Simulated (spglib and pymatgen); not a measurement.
## Pr4MgRh: one structure

```cif
data_Mg16Pr64Rh16
_chemical_formula_sum 'Pr64 Mg16 Rh16'
_space_group_name_H-M_alt 'F-43m'
_space_group_IT_number 216
_space_group_name_Hall 'F -4 2 3'
_cell_length_a 14.25023
_cell_length_b 14.25023
_cell_length_c 14.25023
_cell_angle_alpha 90.000
_cell_angle_beta 90.000
_cell_angle_gamma 90.000
loop_
_atom_site_label
_atom_site_type_symbol
_atom_site_symmetry_multiplicity
_atom_site_Wyckoff_symbol
_atom_site_fract_x
_atom_site_fract_y
_atom_site_fract_z
_atom_site_occupancy
Pr1 Pr 16 e 0.59634 0.59634 0.59634 1
Pr2 Pr 24 g 0.06162 0.25000 0.25000 1
Pr3 Pr 24 f 0.00000 0.00000 0.18755 1
Mg1 Mg 16 e 0.82875 0.82875 0.82875 1
Rh1 Rh 16 e 0.39177 0.39177 0.39177 1
```

Q: List the strongest reflections for Cu Kα radiation (λ = 1.54184 Å).

A: Simulated powder pattern, Cu Kα, λ = 1.54184 Å (kinematic, ideal powder, no thermal factors, no anomalous dispersion; the 30 strongest lines at most, above 1 %, up to 2θ = 90°):

```csv
2θ (°),I/Imax (%),hkl
10.75,23,(111)
12.42,7.2,(200)
20.67,3.6,(311)
27.28,40,(331)
28.00,3.7,(420)
30.74,53,(422)
32.65,100,(511)+(333)
35.64,35,(440)
37.33,6.0,(531)
37.88,5.1,(600)+(442)
41.56,4.7,(533)
44.02,2.8,(444)
45.45,10,(551)+(711)
45.92,6.7,(640)
49.11,11,(553)+(731)
51.29,2.7,(800)
52.57,13,(733)
52.99,3.4,(644)+(820)
54.65,50,(660)+(822)
55.88,15,(555)+(751)
62.14,3.2,(931)
65.13,11,(933)+(755)
66.97,9.7,(10 2 0)+(862)
68.06,13,(951)+(773)
71.28,3.8,(10 4 0)+(864)
76.51,2.5,(955)+(11 3 1)
79.26,7.9,(973)+(11 3 3)
80.96,9.3,(884)+(12 0 0)
81.98,16,(11 5 1)+(777)
83.67,16,(10 6 4)+(12 2 2)
```

Structure: Materials Project mp-1209444, relaxed with DFT. By spglib and pymatgen, symprec 0.01 Å.
